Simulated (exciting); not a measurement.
**Electron–core-hole interaction in the Mg K spectrum of BaMg2N2**

Wanted: the near-edge spectrum and the bound core excitons at the Mg K edge of BaMg2N2.

Method: X-ray absorption, core-level Bethe-Salpeter equation, exchange and statically screened direct term, Tamm-Dancoff, all-electron LAPW+lo LDA, in exciting sodium.

## 1. The structure

The structure is trigonal, space group P-3m1 (No. 164). Conventional cell: a = 3.727 Å, b = 3.727 Å, c = 6.756 Å, α = 90.00°, β = 90.00°, γ = 120.00°. Nearest to Ba lie 6 N at 2.93 Å. Nearest to Mg lie 4 N at 2.22 Å. Nearest to N lie 4 Mg at 2.22 Å and 3 Ba at 2.93 Å. Farther neighbours and most contacts between anions are not listed.

Coordinates:

```
Ba Mg N
1.0
     3.72733    0.00000    0.00000
    -1.86367    3.22796    0.00000
     0.00000    0.00000    6.75569
Ba Mg N
1 2 2
Direct
  0.00000 0.00000 0.50000
  0.33333 0.66667 0.87736
  0.66667 0.33333 0.12264
  0.33333 0.66667 0.20561
  0.66667 0.33333 0.79439
```

Differences between curves are given as r.m.s. difference over r.m.s. height.

## 2. The self-consistent potential

The species files are the program's own, with muffin-tin radii set in the input.

The input, input.xml:

```
<input>
  <title>BaMg2N2</title>
  <structure speciespath="." autormt="false" epslat="1.0e-5">
    <crystal>
      <basevect>7.0436364904 0.0000000000 0.0000000000</basevect>
      <basevect>-3.5218182451 6.0999681356 0.0000000000</basevect>
      <basevect>0.0000000000 0.0000000000 12.7663963216</basevect>
    </crystal>
    <species speciesfile="Ba.xml" rmt="2.464">
      <atom coord="0.0000000000 0.0000000000 0.5000000000"/>
    </species>
    <species speciesfile="Mg.xml" rmt="2.240">
      <atom coord="0.3333333333 0.6666666667 0.8773640000"/>
      <atom coord="0.6666666667 0.3333333333 0.1226360000"/>
    </species>
    <species speciesfile="N.xml" rmt="1.825">
      <atom coord="0.3333333333 0.6666666667 0.2056080000"/>
      <atom coord="0.6666666667 0.3333333333 0.7943920000"/>
    </species>
  </structure>
  <groundstate do="fromscratch" xctype="LDA_PW" ngridk="5 5 2" rgkmax="7" gmaxvr="14" nempty="8" swidth="0.001" maxscl="100" epsengy="1e-5"/>
</input>
```

Command:

```bash
$ OMP_NUM_THREADS=1 mpirun -n 4 exciting
```

Numbers of over 12 decimals in the logs are rounded to 6 here.

Log:

```text
EXCITING SODIUM started
********************************************************************************
* Ground-state run starting from atomic densities                              *
********************************************************************************
+ Starting initialization                                                      +
[... lattice and species ...]
 Spin treatment                             :    spin-unpolarised
 Number of Bravais lattice symmetries       :      24
[...]
+ Self-consistent loop stopped                                                 +
 STATE.OUT is written
********************************************************************************
* Groundstate module stopped                                                   *
********************************************************************************
 Total time spent (seconds)                 :       100.32
- CAUTION! Warnings have been written in file WARNING.OUT !                    -
| EXCITING SODIUM stopped                                                      =
[key lines of the parts left out:]
Total energy                               :     -8641.09655835
Fermi energy                               :         0.22143961
```

It took 1.7 min on 4 MPI ranks of Intel Xeon at 2.50GHz (Skylake/Cascade Lake), shared host.

The warnings file holds hints only, no warning.

The mesh shows a gap of 1.17 eV. Core levels (Dirac, from the valence top):

| atom | level | energy (eV) |
| --- | --- | --- |
| Ba | 2p3/2 | -5150.3 |
| Ba | 3s1/2 | -1232.8 |
| Ba | 3p1/2 | -1090.5 |
| Ba | 3p3/2 | -1016.8 |
| Ba | 3d3/2 | -766.2 |
| Ba | 3d5/2 | -750.5 |
| Ba | 4s1/2 | -235.6 |
| Ba | 4p1/2 | -183.8 |
| Ba | 4p3/2 | -168.4 |
| Mg | 1s1/2 | -1247.0 |
| N | 1s1/2 | -371.2 |

## 3. A richer basis for the empty states

Each species file gets more local orbitals, built from u and its energy derivative at 0.15 Ha and u at 0.9 Ha.

input.xml is that of step 2.

The input, SPECIES.xml, added lines:

```
<lo l="L">  <!-- L = 0, 1, 2, and 3 from Cs on -->
  <wf matchingOrder="0" trialEnergy="0.1500" searchE="false"/>
  <wf matchingOrder="1" trialEnergy="0.1500" searchE="false"/>
  <wf matchingOrder="0" trialEnergy="0.9000" searchE="false"/>
</lo>
```

Command:

```bash
$ OMP_NUM_THREADS=1 mpirun -n 4 exciting
```

Log:

```text
EXCITING SODIUM started
********************************************************************************
* Ground-state run starting from atomic densities                              *
********************************************************************************
+ Starting initialization                                                      +
[... lattice and species ...]
 Spin treatment                             :    spin-unpolarised
 Number of Bravais lattice symmetries       :      24
[...]
+ Self-consistent loop stopped                                                 +
 STATE.OUT is written
********************************************************************************
* Groundstate module stopped                                                   *
********************************************************************************
 Total time spent (seconds)                 :       101.46
- CAUTION! Warnings have been written in file WARNING.OUT !                    -
| EXCITING SODIUM stopped                                                      =
[key lines of the parts left out:]
Total energy                               :     -8641.09773559
Fermi energy                               :         0.22180195
```

Run time: 1.7 min. Hardware: 4 MPI ranks.

Against the first ground state the total energy moves by -6 meV an atom and the gap by 0.00 eV.

## 4. Screening, kernels and BSE for Mg atom 2

The absorber has 4 N at 2.22 Å (tetrahedral, site symmetry 3m).

input.xml, as its differences from that of step 3:

```diff
@@ -20,3 +20,20 @@
   </structure>
-  <groundstate do="fromscratch" xctype="LDA_PW" ngridk="5 5 2" rgkmax="7" gmaxvr="14" nempty="8" swidth="0.001" maxscl="100" epsengy="1e-5"/>
+  <groundstate do="skip" xctype="LDA_PW" ngridk="5 5 2" rgkmax="7" gmaxvr="14" nempty="8" swidth="0.001" maxscl="100" epsengy="1e-5"/>
+  <xs xstype="BSE" ngridk="4 4 2" ngridq="4 4 2" vkloff="0.097 0.273 0.493" rgkmax="7" nempty="45" gqmax="3" lmaxapwwf="5" lmaxemat="2" broad="0.01654" tevout="true">
+    <energywindow intv="45.426 47.043" points="440"/>
+    <screening screentype="full" nempty="68"/>
+    <BSE xas="true" xasspecies="2" xasatom="1" xasedge="K" bsetype="singlet" nstlxas="1 41"/>
+    <qpointset>
+      <qpoint>0 0 0</qpoint>
+    </qpointset>
+    <plan>
+      <doonly task="xsgeneigvec"/>
+      <doonly task="writepmatxs"/>
+      <doonly task="scrgeneigvec"/>
+      <doonly task="scrwritepmat"/>
+      <doonly task="screen"/>
+      <doonly task="scrcoulint"/>
+      <doonly task="exccoulint"/>
+    </plan>
+  </xs>
 </input>
```

The input, input.xml for the last start (plan only):

```
  <plan>
    <doonly task="bse"/>
  </plan>
```

Command:

```bash
$ OMP_NUM_THREADS=1 mpirun -n 4 exciting
$ OMP_NUM_THREADS=4 exciting
```

Log:

```text
| EXCITING SODIUM started for task xsgeneigvec ( 301)                          =
One-shot GS runs for BSE calculations
One-shot GS runs for k+qmt/2 grids
Info(xsgeneigvec): Generating eigenvectors for Q-point      1
Info(xsgeneigvec): Generation of eigenvectors finished
| EXCITING SODIUM started for task writepmatxs ( 320)                          =
Info(writepmatxs): Momentum matrix elements finished
| EXCITING SODIUM started for task scrgeneigvec ( 401)                         =
One-shot GS runs for BSE calculations
One-shot GS runs for k+qmt/2 grids
[...]
Info(setup_bse_block): Setting up RR part of hamiltonian
Info(setup_bse_block): Singlet spin state
Info(bse): Diagonalizing RR Hamiltonian (TDA)
Info(bse): Invoking Lapack routine ZHEEVR
      2624 eigen solutions found in the interval:
         i1=       1 i2=    2624
Info(bse): Writing excition energies and oscillator strengths to text file.
Info(makespectrum_dist): Making spectrum using formula for coupling with time reversed AR basis.
Info(makespectrum_dist): Using formalism for vanishing momentum transfer.
Info(writederived): Writing quantities derived from the macroscopic dielectric function.
Info(bselauncher): Spectrum finished for iqmt=  1
Info(bselauncher): All done for BSE type singlet
```

Wall time 28 min (4 MPI ranks).

Wall time by task: xsgeneigvec 18 s, writepmatxs 19 s, scrgeneigvec 15 s, scrwritepmat 13 s, screen 3.9 min, scrcoulint 8.1 min, exccoulint 14 min, bse 71 s.

The Mg K spectrum of Mg atom 2 (energy from the Kohn–Sham onset, core level to the lowest empty state found on the meshes used, 1248.12 eV; the ground-state mesh sets it, and the shifted mesh has its lowest transition 0.06 eV above it; Im ε scaled to the maximum of the singlet run; cut below the end of the band set):

| E (eV) | isotropic | ε ⊥ c | ε ∥ c |
| --- | --- | --- | --- |
| -3.5 | 0.02 | 0.02 | 0.03 |
| -3.0 | 0.03 | 0.02 | 0.03 |
| -2.5 | 0.03 | 0.03 | 0.04 |
| -2.0 | 0.04 | 0.03 | 0.05 |
| -1.5 | 0.05 | 0.04 | 0.08 |
| -1.0 | 0.08 | 0.06 | 0.14 |
| -0.5 | 0.16 | 0.09 | 0.30 |
| 0.0 | 0.21 | 0.13 | 0.38 |
| 0.5 | 0.24 | 0.15 | 0.43 |
| 1.0 | 0.27 | 0.19 | 0.42 |
| 1.5 | 0.39 | 0.32 | 0.52 |
| 2.0 | 0.66 | 0.62 | 0.75 |
| 2.5 | 0.73 | 0.71 | 0.76 |
| 3.0 | 0.67 | 0.69 | 0.63 |
| 3.5 | 0.78 | 0.80 | 0.73 |
| 4.0 | 0.82 | 0.84 | 0.78 |
| 4.5 | 0.81 | 0.90 | 0.64 |
| 5.0 | 0.85 | 0.97 | 0.61 |
| 5.5 | 0.81 | 0.89 | 0.64 |
| 6.0 | 0.99 | 1.10 | 0.77 |
| 6.5 | 0.96 | 1.09 | 0.70 |
| 7.0 | 0.92 | 1.01 | 0.75 |
| 7.5 | 0.80 | 0.81 | 0.79 |
| 8.0 | 0.77 | 0.78 | 0.73 |
| 8.5 | 0.76 | 0.76 | 0.76 |
| 9.0 | 0.79 | 0.73 | 0.92 |
| 9.5 | 0.84 | 0.73 | 1.06 |
| 10.0 | 0.81 | 0.68 | 1.06 |
| 10.5 | 0.75 | 0.67 | 0.90 |
| 11.0 | 0.79 | 0.76 | 0.86 |
| 11.5 | 0.78 | 0.72 | 0.91 |
| 12.0 | 0.84 | 0.77 | 0.99 |
| 12.5 | 0.73 | 0.72 | 0.76 |
| 13.0 | 0.66 | 0.70 | 0.59 |
| 13.5 | 0.59 | 0.66 | 0.45 |
| 14.0 | 0.57 | 0.66 | 0.38 |
| 14.5 | 0.51 | 0.58 | 0.38 |
| 15.0 | 0.47 | 0.51 | 0.38 |
| 15.5 | 0.48 | 0.52 | 0.38 |
| 16.0 | 0.49 | 0.55 | 0.39 |
| 16.5 | 0.49 | 0.53 | 0.41 |
| 17.0 | 0.49 | 0.48 | 0.51 |
| 17.5 | 0.55 | 0.52 | 0.62 |
| 18.0 | 0.57 | 0.50 | 0.69 |
| 18.5 | 0.50 | 0.43 | 0.63 |
| 19.0 | 0.43 | 0.39 | 0.50 |
| 19.5 | 0.43 | 0.41 | 0.47 |
| 20.0 | 0.45 | 0.44 | 0.46 |
| 20.5 | 0.44 | 0.43 | 0.47 |
| 21.0 | 0.38 | 0.39 | 0.37 |
| 21.5 | 0.32 | 0.34 | 0.28 |

Maxima (height): 2.3 eV (0.76), 3.9 eV (0.82), 4.9 eV (0.86), 6.2 eV (1.00), 9.6 eV (0.84), 11.1 eV (0.79) and 12.0 eV (0.84); 2 lower ones aren't listed.

The Hamiltonian has 2624 rows. The lowest groups of eigenvalues and the brightest ones, on the scale above (the program counts from the shifted mesh's onset, 0.06 eV higher). Core spinors bring spin-forbidden partners, so dark means forbidden by spin or by symmetry, and the shifted mesh splits states that symmetry would keep together:

| energy (eV) | states within 10 meV | relative strength |
| --- | --- | --- |
| -0.382 | 2 | 0.53 |
| -0.272 | 4 | 0.32 |
| -0.182 | 4 | 0.24 |
| -0.092 | 2 | 0.026 |
| -0.021 | 2 | 0.11 |
| 0.063 | 2 | 0.055 |
| 2.159 | 2 | 0.94 |
| 2.432 | 4 | 0.69 |
| 4.948 | 2 | 0.72 |
| 10.627 | 2 | 0.72 |
| 12.039 | 2 | 0.68 |
| 13.002 | 4 | 1.00 |
| 17.769 | 4 | 0.73 |

## 5. Independent particles

input.xml, as its differences from that of step 4:

```diff
@@ -24,3 +24,3 @@
     <screening screentype="full" nempty="68"/>
-    <BSE xas="true" xasspecies="2" xasatom="1" xasedge="K" bsetype="singlet" nstlxas="1 41"/>
+    <BSE xas="true" xasspecies="2" xasatom="1" xasedge="K" bsetype="IP" nstlxas="1 41"/>
     <qpointset>
@@ -29,9 +29,3 @@
     <plan>
-      <doonly task="xsgeneigvec"/>
-      <doonly task="writepmatxs"/>
-      <doonly task="scrgeneigvec"/>
-      <doonly task="scrwritepmat"/>
-      <doonly task="screen"/>
-      <doonly task="scrcoulint"/>
-      <doonly task="exccoulint"/>
+      <doonly task="bse"/>
     </plan>
```

Command:

```bash
$ OMP_NUM_THREADS=4 exciting
```

Log:

```text
| EXCITING SODIUM started for task bse ( 445)                                  =
Info(bselauncher): Init time:    2.725892
Info(bselauncher): Setting up and diagonalizing BSE Hamiltonian.
Info(bselauncher): Using momentum transfer vectors from list :   1 to  1
Info(bselauncher): Distributing qmt-points over   1 processes.
Info(bselauncher): BSE type: IP
Info(bselauncher): Momentum transfer list index: iqmt=  1
Info(bselauncher): Momentum transfer: vqmtl=   0.000   0.000   0.000
Info(bse): Inspecting occupations...
Info(setranges_modxs): Number of non-reduced k-points:       32
[...]
highest unoccupied state:  66
  Opening gap with a scissor of:      0.000/H      0.000/eV
Info(select_transitions): Number of participating transitions:    2624
Info(bse): Selecting transitions...
Info(bse):bsegap (eV):  1248.178763
Info(bse): IP requested, nothing much to do
Info(bse): Writing excition energies and oscillator strengths to text file.
Info(makespectrum_dist): Making spectrum using formula for coupling with time reversed AR basis.
Info(makespectrum_dist): Using formalism for vanishing momentum transfer.
Info(writederived): Writing quantities derived from the macroscopic dielectric function.
Info(bselauncher): Spectrum finished for iqmt=  1
Info(bselauncher): All done for BSE type IP
```

Run time: 4.5 s. Hardware: 4 threads.

Maxima (height): 7.9 eV (0.67), 11.6 eV (0.78), 12.9 eV (0.93), 19.0 eV (0.86) and 21.2 eV (0.91); 2 lower ones aren't listed. Against the singlet run the r.m.s. difference is 51 %. Moving the earlier curve by +5.6 eV leaves 29 %. The highest maximum lies at 12.9 eV (0.93), against 6.2 eV (1.00).

## 6. Exchange alone

input.xml, as its differences from that of step 5:

```diff
@@ -24,3 +24,3 @@
     <screening screentype="full" nempty="68"/>
-    <BSE xas="true" xasspecies="2" xasatom="1" xasedge="K" bsetype="IP" nstlxas="1 41"/>
+    <BSE xas="true" xasspecies="2" xasatom="1" xasedge="K" bsetype="RPA" nstlxas="1 41"/>
     <qpointset>
```

Command:

```bash
$ OMP_NUM_THREADS=4 exciting
```

Log:

```text
| EXCITING SODIUM started for task bse ( 445)                                  =
Info(bselauncher): Init time:    3.366104
Info(bselauncher): Setting up and diagonalizing BSE Hamiltonian.
Info(bselauncher): Using momentum transfer vectors from list :   1 to  1
Info(bselauncher): Distributing qmt-points over   1 processes.
Info(bselauncher): BSE type: RPA
Info(bselauncher): Momentum transfer list index: iqmt=  1
Info(bselauncher): Momentum transfer: vqmtl=   0.000   0.000   0.000
Info(bse): Inspecting occupations...
Info(setranges_modxs): Number of non-reduced k-points:       32
[...]
Info(setup_bse_block): Setting up RR part of hamiltonian
Info(setup_bse_block): Using RPA approximation
Info(bse): Diagonalizing RR Hamiltonian (TDA)
Info(bse): Invoking Lapack routine ZHEEVR
      2624 eigen solutions found in the interval:
         i1=       1 i2=    2624
Info(bse): Writing excition energies and oscillator strengths to text file.
Info(makespectrum_dist): Making spectrum using formula for coupling with time reversed AR basis.
Info(makespectrum_dist): Using formalism for vanishing momentum transfer.
Info(writederived): Writing quantities derived from the macroscopic dielectric function.
Info(bselauncher): Spectrum finished for iqmt=  1
Info(bselauncher): All done for BSE type RPA
```

Elapsed: 78 s, on 4 threads.

Maxima (height): 7.9 eV (0.67), 11.6 eV (0.78), 12.9 eV (0.93), 19.0 eV (0.86) and 21.2 eV (0.91); 2 lower ones aren't listed. The spectrum is that of the independent-particle run within 1 %.

## 7. A changed run

In this try the input is made faulty on purpose, to show what that does.

input.xml, as its differences from that of step 6:

```diff
@@ -21,6 +21,6 @@
   <groundstate do="skip" xctype="LDA_PW" ngridk="5 5 2" rgkmax="7" gmaxvr="14" nempty="8" swidth="0.001" maxscl="100" epsengy="1e-5"/>
-  <xs xstype="BSE" ngridk="4 4 2" ngridq="4 4 2" vkloff="0.097 0.273 0.493" rgkmax="7" nempty="45" gqmax="3" lmaxapwwf="5" lmaxemat="2" broad="0.01654" tevout="true">
+  <xs xstype="BSE" ngridk="4 4 2" ngridq="4 4 2" vkloff="0.097 0.273 0.493" rgkmax="7" nempty="5" gqmax="3" lmaxapwwf="5" lmaxemat="2" broad="0.01654" tevout="true">
     <energywindow intv="45.426 47.043" points="440"/>
     <screening screentype="full" nempty="68"/>
-    <BSE xas="true" xasspecies="2" xasatom="1" xasedge="K" bsetype="RPA" nstlxas="1 41"/>
+    <BSE xas="true" xasspecies="2" xasatom="1" xasedge="K" bsetype="singlet" nstlxas="1 1"/>
     <qpointset>
@@ -29,3 +29,5 @@
     <plan>
-      <doonly task="bse"/>
+      <doonly task="writepmatxs"/>
+      <doonly task="scrcoulint"/>
+      <doonly task="exccoulint"/>
     </plan>
```

The input, input.xml for the last start (plan only):

```
  <plan>
    <doonly task="bse"/>
  </plan>
```

Command:

```bash
$ OMP_NUM_THREADS=1 mpirun -n 4 exciting
$ OMP_NUM_THREADS=4 exciting
```

Log:

```text
| EXCITING SODIUM started for task writepmatxs ( 320)                          =
Info(writepmatxs): Momentum matrix elements finished
| EXCITING SODIUM started for task scrcoulint ( 440)                           =
Info(scrcoulintlauncher): Setting up screened Coulomb interaction matrix W.
Info(scrcoulintlauncher): Using momentum transfer vectors from list :   1 to  1
Info(scrcoulintlauncher): Calculating screened Coulomb interaction matrix W
Info(scrcoulintlauncher): Momentum transfer list index: iqmt=  1
[...]
Info(setup_bse_block): Setting up RR part of hamiltonian
Info(setup_bse_block): Singlet spin state
Info(bse): Diagonalizing RR Hamiltonian (TDA)
Info(bse): Invoking Lapack routine ZHEEVR
        64 eigen solutions found in the interval:
         i1=       1 i2=      64
Info(bse): Writing excition energies and oscillator strengths to text file.
Info(makespectrum_dist): Making spectrum using formula for coupling with time reversed AR basis.
Info(makespectrum_dist): Using formalism for vanishing momentum transfer.
Info(writederived): Writing quantities derived from the macroscopic dielectric function.
Info(bselauncher): Spectrum finished for iqmt=  1
Info(bselauncher): All done for BSE type singlet
```

Elapsed: 2.5 min, on 4 MPI ranks.

The input has a fault: far too few conduction bands in the BSE. The spectrum differs from the singlet run by 100 % r.m.s. The highest maximum lies at 0.4 eV (0.04), against 6.2 eV (1.00). The first bright state moves from -0.38 to -0.35 eV. Transitions to the missing bands are absent and can't mix into the lines that are left.

| E (eV) | first run | this run |
| --- | --- | --- |
| -4.0 | 0.02 | 0.00 |
| -3.0 | 0.03 | 0.00 |
| -2.0 | 0.04 | 0.00 |
| -1.0 | 0.08 | 0.01 |
| 0.0 | 0.21 | 0.04 |
| 1.0 | 0.27 | 0.03 |
| 2.0 | 0.66 | 0.01 |
| 3.0 | 0.67 | 0.00 |
| 4.0 | 0.82 | 0.00 |
| 5.0 | 0.85 | 0.00 |
| 6.0 | 0.99 | 0.00 |
| 7.0 | 0.92 | 0.00 |
| 8.0 | 0.77 | 0.00 |
| 9.0 | 0.79 | 0.00 |
| 10.0 | 0.81 | 0.00 |
| 11.0 | 0.79 | 0.00 |
| 12.0 | 0.84 | 0.00 |
| 13.0 | 0.66 | 0.00 |
| 14.0 | 0.57 | 0.00 |
| 15.0 | 0.47 | 0.00 |
| 16.0 | 0.49 | 0.00 |
| 17.0 | 0.49 | 0.00 |
| 18.0 | 0.57 | 0.00 |
| 19.0 | 0.43 | 0.00 |
| 20.0 | 0.45 | 0.00 |
| 21.0 | 0.38 | 0.00 |

(Continued in part 2 of 2.)

[Banner, clock and machine lines of the logs are left out without a mark of their own.]

[Logs are printed without paths, hosts, clocks, repeated set-up lines and the standing remarks that a program may print on its own settings, such as how far it seeks lower states.]

[Hosts, paths, dates, database ids (printed as entryN), source tags and the programs' standing remarks are cut or masked in the printed files.]
